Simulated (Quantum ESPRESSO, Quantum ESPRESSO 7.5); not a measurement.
## Complex bands of TlSrI3 (cubic perovskite type) under compression and tension

How does squeezing or stretching TlSrI3 (cubic perovskite type) change its quality as a tunnel barrier?

Main program and level: Quantum ESPRESSO 7.5; plane-wave DFT, PBE, GBRV ultrasoft pseudopotentials.

The structure was built from a prototype and need not be the compound's stable phase.

### 1. The starting structure

It takes space group Pm-3m (No. 221, cubic). Conventional cell: a = 6.005 Å, b = 6.005 Å, c = 6.005 Å, α = 90.00°, β = 90.00°, γ = 90.00°. Nearest to Tl lie 12 I at 4.25 Å. Nearest to I lie 2 Sr at 3.00 Å. Nearest to Sr lie 6 I at 3.00 Å. Farther neighbours and most contacts between anions are not listed.

### 2. Ground state, a = 6.005 Å

pwcond needs a cell whose third axis lies along the current and stands perpendicular to the other two.

a0.scf.in reads:

```
&control
  prefix = 'a0.scf'
  outdir = './out'
  pseudo_dir = './pseudo'
  calculation = 'scf'
  tprnfor = .true.
/
&system
  ibrav = 0
  nat = 5
  ntyp = 3
  ecutwfc = 40
  ecutrho = 200
  occupations = 'fixed'
  nbnd = 26
/
&electrons
  conv_thr = 1e-09
  mixing_beta = 0.6
  electron_maxstep = 120
/
ATOMIC_SPECIES
  Tl  204.3800  tl_pbe_v1.2.uspp.F.UPF
  I   126.9045  i_pbe_v1.uspp.F.UPF
  Sr  87.6200  sr_pbe_v1.uspp.F.UPF
CELL_PARAMETERS angstrom
  6.00500000000000 0.00000000000000 0.00000000000000
  0.00000000000000 6.00500000000000 0.00000000000000
  0.00000000000000 0.00000000000000 6.00500000000000
ATOMIC_POSITIONS crystal
  Tl  0.000000000000 0.000000000000 0.000000000000
  I   0.500000000000 0.500000000000 0.000000000000
  Sr  0.500000000000 0.500000000000 0.500000000000
  I   0.500000000000 0.000000000000 0.500000000000
  I   0.000000000000 0.500000000000 0.500000000000
K_POINTS automatic
  4 4 4 0 0 0
```

Launch:

```bash
OMP_NUM_THREADS=1 mpirun -n 4 pw.x -nk 4 -in a0.scf.in > a0.scf.out
```

The program printed:

```text
Program PWSCF v.7.5 starts
[citation notice left out]

     Parallel version (MPI & OpenMP), running on       4 processor cores
     Number of MPI processes:                 4
     Threads/MPI process:                     1

     MPI processes distributed on     1 nodes
[...]
Current dimensions of program PWSCF are:
     Max number of different atomic species (ntypx) = 10
     Max number of k-points (npk) =  40000
     Max angular momentum in pseudopotentials (lmaxx) =  4
     Message from routine setup:
     using ibrav=0 with symmetry is DISCOURAGED, use correct ibrav instead

     K-points division:     npool     =       4
     Subspace diagonalization in iterative solution of the eigenvalue problem:
     a serial algorithm will be used

     G-vector sticks info
     --------------------
     sticks:   dense  smooth     PW     G-vecs:    dense   smooth      PW
     Sum        2053    1641    481                69815    49941    7809

     Using Slab Decomposition

     bravais-lattice index     =            0
     lattice parameter (alat)  =      11.3478  a.u.
     unit-cell volume          =    1461.2874 (a.u.)^3
     number of atoms/cell      =            5
     number of atomic types    =            3
     number of electrons       =        44.00
     number of Kohn-Sham states=           26
     kinetic-energy cutoff     =      40.0000  Ry
     charge density cutoff     =     200.0000  Ry
     scf convergence threshold =      1.0E-09
     mixing beta               =       0.6000
     number of iterations used =            8  plain     mixing
     Exchange-correlation= SLA  PW   PBE  PBE
                           (   1   4   3   4   0   0   0)

     celldm(1)=  11.347805  celldm(2)=   0.000000  celldm(3)=   0.000000
     celldm(4)=   0.000000  celldm(5)=   0.000000  celldm(6)=   0.000000

     crystal axes: (cart. coord. in units of alat)
               a(1) = (   1.000000   0.000000   0.000000 )
               a(2) = (   0.000000   1.000000   0.000000 )
               a(3) = (   0.000000   0.000000   1.000000 )

     reciprocal axes: (cart. coord. in units 2 pi/alat)
               b(1) = (  1.000000  0.000000  0.000000 )
               b(2) = (  0.000000  1.000000  0.000000 )
               b(3) = (  0.000000  0.000000  1.000000 )

     PseudoPot. # 1 for Tl read from file:
     ./pseudo/tl_pbe_v1.2.uspp.F.UPF
     Pseudo is Ultrasoft + core correction, Zval = 13.0
     Generated by new atomic code, or converted to UPF format
     Using radial grid of  899 points,  6 beta functions with:
                l(1) =   0
                l(2) =   0
                l(3) =   1
                l(4) =   1
                l(5) =   2
                l(6) =   2
     Q(r) pseudized with  6 coefficients,  rinner =    1.100   1.100   1.100
                                                       1.100   1.100

     PseudoPot. # 2 for I  read from file:
     ./pseudo/i_pbe_v1.uspp.F.UPF
     Pseudo is Ultrasoft + core correction, Zval =  7.0
     Generated by new atomic code, or converted to UPF format
     Using radial grid of  893 points,  6 beta functions with:
                l(1) =   0
                l(2) =   0
                l(3) =   1
                l(4) =   1
                l(5) =   2
                l(6) =   2
     Q(r) pseudized with  8 coefficients,  rinner =    1.500   1.500   1.500
                                                       1.500   1.500

     PseudoPot. # 3 for Sr read from file:
     ./pseudo/sr_pbe_v1.uspp.F.UPF
     Pseudo is Ultrasoft + core correction, Zval = 10.0
     Generated by new atomic code, or converted to UPF format
     Using radial grid of  883 points,  6 beta functions with:
                l(1) =   0
                l(2) =   0
                l(3) =   1
                l(4) =   1
                l(5) =   2
                l(6) =   2
     Q(r) pseudized with  6 coefficients,  rinner =    1.400   1.400   1.400
                                                       1.400   1.400

     atomic species   valence    mass     pseudopotential
     Tl               13.00   204.38000     Tl( 1.00)
     I                 7.00   126.90450     I ( 1.00)
     Sr               10.00    87.62000     Sr( 1.00)

     48 Sym. Ops., with inversion, found

   Cartesian axes

     site n.     atom                  positions (alat units)
         1        Tl     tau(   1) = (   0.0000000   0.0000000   0.0000000  )
         2        I      tau(   2) = (   0.5000000   0.5000000   0.0000000  )
         3        Sr     tau(   3) = (   0.5000000   0.5000000   0.5000000  )
         4        I      tau(   4) = (   0.5000000   0.0000000   0.5000000  )
         5        I      tau(   5) = (   0.0000000   0.5000000   0.5000000  )

     number of k points=    10
                       cart. coord. in units 2pi/alat
        k(    1) = (   0.0000000   0.0000000   0.0000000), wk =   0.0312500
        k(    2) = (   0.0000000   0.0000000   0.2500000), wk =   0.1875000
        k(    3) = (   0.0000000   0.0000000  -0.5000000), wk =   0.0937500
        k(    4) = (   0.0000000   0.2500000   0.2500000), wk =   0.3750000
        k(    5) = (   0.0000000   0.2500000  -0.5000000), wk =   0.3750000
        k(    6) = (   0.0000000  -0.5000000  -0.5000000), wk =   0.0937500
        k(    7) = (   0.2500000   0.2500000   0.2500000), wk =   0.2500000
        k(    8) = (   0.2500000   0.2500000  -0.5000000), wk =   0.3750000
        k(    9) = (   0.2500000  -0.5000000  -0.5000000), wk =   0.1875000
        k(   10) = (  -0.5000000  -0.5000000  -0.5000000), wk =   0.0312500

     Dense  grid:    69815 G-vectors     FFT dimensions: (  54,  54,  54)

     Smooth grid:    49941 G-vectors     FFT dimensions: (  45,  45,  45)

     Estimated max dynamical RAM per process >     117.78 MB

     Estimated total dynamical RAM >     419.99 MB

     Check: negative core charge=   -0.000004

     Initial potential from superposition of free atoms

     starting charge      43.9612, renormalised to      44.0000

     negative rho (up, down):  1.136E-01 0.000E+00
     Starting wfcs are   34 randomized atomic wfcs

     total cpu time spent up to now is        1.1 secs

     per-process dynamical memory:    57.4 Mb

     Self-consistent Calculation

     iteration #  1     ecut=    40.00 Ry     beta= 0.60
     Davidson diagonalization with overlap
     ethr =  1.00E-02,  avg # of iterations =  2.1

     Threshold (ethr) on eigenvalues was too large:
     Diagonalizing with lowered threshold

     Davidson diagonalization with overlap
     ethr =  3.57E-04,  avg # of iterations =  3.7

     negative rho (up, down):  1.145E-01 0.000E+00

     total cpu time spent up to now is        2.0 secs

     total energy              =    -412.41627630 Ry
     estimated scf accuracy    <       0.15731832 Ry

     iteration #  2     ecut=    40.00 Ry     beta= 0.60
[...]
negative rho (up, down):  1.149E-01 0.000E+00

[...]
total energy              =    -412.45247104 Ry
     estimated scf accuracy    <       0.00818161 Ry

     iteration #  3     ecut=    40.00 Ry     beta= 0.60
[...]
negative rho (up, down):  1.151E-01 0.000E+00

[...]
total energy              =    -412.45378332 Ry
     estimated scf accuracy    <       0.00091016 Ry

     iteration #  4     ecut=    40.00 Ry     beta= 0.60
[...]
negative rho (up, down):  1.149E-01 0.000E+00

[...]
total energy              =    -412.45397477 Ry
     estimated scf accuracy    <       0.00009982 Ry

     iteration #  5     ecut=    40.00 Ry     beta= 0.60
[...]
negative rho (up, down):  1.148E-01 0.000E+00

[...]
total energy              =    -412.45400400 Ry
     estimated scf accuracy    <       0.00000762 Ry

     iteration #  6     ecut=    40.00 Ry     beta= 0.60
[...]
negative rho (up, down):  1.148E-01 0.000E+00

[...]
total energy              =    -412.45400879 Ry
     estimated scf accuracy    <       0.00000337 Ry

     iteration #  7     ecut=    40.00 Ry     beta= 0.60
[...]
negative rho (up, down):  1.148E-01 0.000E+00

[...]
total energy              =    -412.45401001 Ry
     estimated scf accuracy    <       0.00000034 Ry

     iteration #  8     ecut=    40.00 Ry     beta= 0.60
[...]
negative rho (up, down):  1.148E-01 0.000E+00

[...]
total energy              =    -412.45401009 Ry
     estimated scf accuracy    <       0.00000002 Ry

     iteration #  9     ecut=    40.00 Ry     beta= 0.60
[...]
negative rho (up, down):  1.148E-01 0.000E+00

[...]
total energy              =    -412.45401011 Ry
     estimated scf accuracy    <          1.9E-09 Ry

     iteration # 10     ecut=    40.00 Ry     beta= 0.60
[...]
negative rho (up, down):  1.148E-01 0.000E+00

[...]
End of self-consistent calculation

          k = 0.0000 0.0000 0.0000 (  6235 PWs)   bands (ev):

   -30.0579 -12.2770 -12.2770 -12.2770  -8.1754  -7.7477  -7.7477  -7.5552
    -7.5552  -7.5552  -7.5338  -7.5338  -1.3563   1.3693   1.3693   1.3693
     2.5715   2.5715   2.5715   3.0133   3.0133   3.0133   7.2428   7.2428
     7.2428   7.2669

          k = 0.0000 0.0000 0.2500 (  6239 PWs)   bands (ev):

   -30.0580 -12.3221 -12.2763 -12.2763  -8.0880  -7.7356  -7.6793  -7.5558
    -7.5558  -7.5552  -7.5447  -7.5271  -1.4296   1.3491   1.4936   1.4936
     2.3767   2.3767   2.4880   2.5193   2.9377   2.9377   6.3928   6.9559
     6.9559   7.2974

          k = 0.0000 0.0000-0.5000 (  6302 PWs)   bands (ev):

   -30.0581 -12.3652 -12.2756 -12.2756  -8.0242  -7.7219  -7.6039  -7.5571
    -7.5567  -7.5567  -7.5556  -7.4996  -1.4942   1.1211   1.7521   1.7521
     2.0097   2.0097   2.3622   2.4094   2.9281   2.9281   5.8173   6.7347
     6.7347   7.3566

          k = 0.0000 0.2500 0.2500 (  6226 PWs)   bands (ev):

   -30.0581 -12.3216 -12.3209 -12.2756  -7.9947  -7.6882  -7.6540  -7.5557
    -7.5556  -7.5548  -7.5380  -7.5337  -1.4743   1.2190   1.5374   1.6099
     1.8835   2.3260   2.4596   2.5056   2.7388   2.8516   6.2414   6.6581
     6.9259   7.9853

          k = 0.0000 0.2500-0.5000 (  6244 PWs)   bands (ev):

   -30.0582 -12.3644 -12.3205 -12.2749  -7.9362  -7.6611  -7.5866  -7.5564
    -7.5562  -7.5558  -7.5396  -7.5121  -1.5162   0.9408   1.6474   1.6592
     1.8561   2.0629   2.2030   2.4152   2.6499   2.9578   6.2667   6.4091
     6.7215   8.0325

          k = 0.0000-0.5000-0.5000 (  6216 PWs)   bands (ev):

   -30.0582 -12.3635 -12.3635 -12.2741  -7.8960  -7.5563  -7.5563  -7.5557
    -7.5537  -7.5398  -7.5398  -7.5299  -1.5398   0.6680   1.5428   1.6372
     2.0202   2.0202   2.1195   2.1195   2.2364   3.2980   6.1280   6.7306
     6.7306   9.0102

[...]
highest occupied, lowest unoccupied level (ev):     3.3028    5.8173

!    total energy              =    -412.45401011 Ry
     estimated scf accuracy    <          4.3E-11 Ry

     The total energy is the sum of the following terms:
     one-electron contribution =     -74.28828510 Ry
     hartree contribution      =      56.67634341 Ry
     xc contribution           =    -225.78481952 Ry
     ewald contribution        =    -169.05724890 Ry

     convergence has been achieved in  10 iterations

     negative rho (up, down):  1.148E-01 0.000E+00

     Forces acting on atoms (cartesian axes, Ry/au):

     atom    1 type  1   force =     0.00000000    0.00000000    0.00000000
     atom    2 type  2   force =     0.00000000    0.00000000    0.00000000
     atom    3 type  3   force =     0.00000000    0.00000000    0.00000000
     atom    4 type  2   force =     0.00000000    0.00000000    0.00000000
     atom    5 type  2   force =     0.00000000    0.00000000    0.00000000

     Total force =     0.000000     Total SCF correction =     0.000000

[...]
=------------------------------------------------------------------------------=
   JOB DONE.
=------------------------------------------------------------------------------=
```

Wall time 9 s (4 MPI ranks of AMD EPYC 9R45, shared host); peak memory 0.63 GiB.

Read from the output:

```
free energy                          : -5611.7227 eV
valence top, on the run's zero       : 3.303 eV
conduction bottom, on the run's zero : 5.817 eV
gap by band count                    : 2.515 eV
```

(Continued in part 2 of 4.)

[Logs are printed without paths, hosts, clocks, repeated set-up lines and the standing remarks that a program may print on its own settings, such as how far it seeks lower states.]

[Hosts, paths, dates, database ids (printed as entryN), source tags and the programs' standing remarks are cut or masked in the printed files.]

[Maps of the electrostatic potential energy from the unnamed code leave out the sawtooth potential of an applied field or a dipole correction, so their vacuum need not be flat; planar profiles and work functions include it.]
